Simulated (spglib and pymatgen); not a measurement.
# Ta$_{3}$B$_{2}$Ru$_{5}$: a form to analyse

```cif
data_B4Ru10Ta6
_chemical_formula_sum 'Ta6 B4 Ru10'
_space_group_name_H-M_alt 'P4/mbm'
_space_group_IT_number 127
_space_group_name_Hall '-P 4 2ab'
_cell_length_a 9.40653
_cell_length_b 9.40653
_cell_length_c 2.99713
_cell_angle_alpha 90.000
_cell_angle_beta 90.000
_cell_angle_gamma 90.000
loop_
_atom_site_label
_atom_site_type_symbol
_atom_site_symmetry_multiplicity
_atom_site_Wyckoff_symbol
_atom_site_fract_x
_atom_site_fract_y
_atom_site_fract_z
_atom_site_occupancy
Ta1 Ta 4 g 0.17621 0.32379 0.00000 1
Ta2 Ta 2 a 0.00000 0.00000 0.00000 1
B1 B 4 g 0.37865 0.12135 0.00000 1
Ru1 Ru 8 j 0.21827 0.07127 0.50000 1
Ru2 Ru 2 c 0.00000 0.50000 0.50000 1
```

Q: List the strongest reflections for Mo Kα radiation (λ = 0.71073 Å).

A: Simulated powder pattern, Mo Kα, λ = 0.71073 Å (kinematic, ideal powder, no thermal factors, no anomalous dispersion; the 30 strongest lines at most, above 1 %, up to 2θ = 45°):

```csv
2θ (°),d (Å),I/Imax (%),hkl
6.13,6.651,5.4,(110)
9.69,4.207,13,(210)
12.27,3.326,8.0,(220)
13.72,2.975,8.7,(310)
14.94,2.733,5.5,(111)
15.66,2.609,6.4,(320)
16.74,2.441,68,(211)
17.38,2.352,7.9,(400)
17.92,2.281,68,(410)
18.37,2.226,39,(221)
18.45,2.217,10,(330)
19.38,2.111,100,(311)
19.45,2.103,37,(420)
20.81,1.968,20,(321)
25.45,1.613,16,(530)
26.20,1.568,5.1,(600)
27.44,1.499,18,(002)
28.97,1.421,20,(531)
29.64,1.389,23,(601)
30.94,1.332,5.0,(621)
31.26,1.319,18,(541)
32.50,1.270,5.2,(631)
32.96,1.253,23,(412)
33.86,1.220,15,(422)
33.99,1.216,17,(711)+(551)
36.30,1.141,10,(820)
37.39,1.109,6.5,(660)
37.77,1.098,9.5,(532)
38.15,1.087,8.1,(741)+(811)
44.08,0.947,8.1,(313)
```

Coordinates from mp-1188194 of the Materials Project (computed, not measured). Worked out with spglib and pymatgen to 0.01 Å.
